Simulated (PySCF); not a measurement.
Gas-phase reaction: Si₂N → SiN + Si

Method: PySCF energies (xtb for GFN2) plus ideal-gas RRHO corrections (1 bar). The comparison is the NASA 1993 polynomial table, which mixes measured and estimated data. After a fit of one offset per element over all species, the range-separated, M06-2X, PBE0/def2-QZVP and CCSD(T)/def2-TZVPP enthalpies, where run, lie to one side of the table for Si₂N (-17 kJ/mol), SiN (+118 kJ/mol): a fault of the table's entry, another state or a shared error of the levels is possible; this was not checked at source. † marks an energy on the PBE0/def2-TZVP geometry and frequencies; other levels use their own. Open shells (unrestricted): Si₂N (multiplicity 2), SiN (multiplicity 2), Si (multiplicity 3). GFN2 has no spin-polarisation term. Spin-orbit splitting is ignored; it lowers the true energy and changes the entropy of Si₂N, Si. B3LYP is the form with VWN-RPA correlation. For this reaction the table lies outside the span of B3LYP, M06-2X, PBE0, r2SCAN, ωB97M-V, ωB97X-V in their largest bases here; which side is off was not settled. The table's entry may be an old estimate for Si₂N, SiN (not checked at source).

| level | ΔH°(298 K), kJ |
|---|---|
| table | 424.9 |
| B3LYP/def2-TZVP† | 544.5 |
| BLYP/def2-TZVP† | ? |
| GFN2-xTB | 470.1 |
| M06-2X/def2-TZVP† | ? |
| PBE0/def2-QZVP† | 549.4 |
| PBE0/def2-SVP† | ? |
| PBE0/def2-TZVP | 549.4 |
| LDA/def2-TZVP† | ? |
| ωB97X-V/def2-TZVP† | 552.1 |

Task: What belongs in the gaps?

Result: 
- BLYP/def2-TZVP†, ΔH°(298 K), kJ: 532.5
- M06-2X/def2-TZVP†, ΔH°(298 K), kJ: 572.0
- PBE0/def2-SVP†, ΔH°(298 K), kJ: 551.0
- LDA/def2-TZVP†, ΔH°(298 K), kJ: 612.7
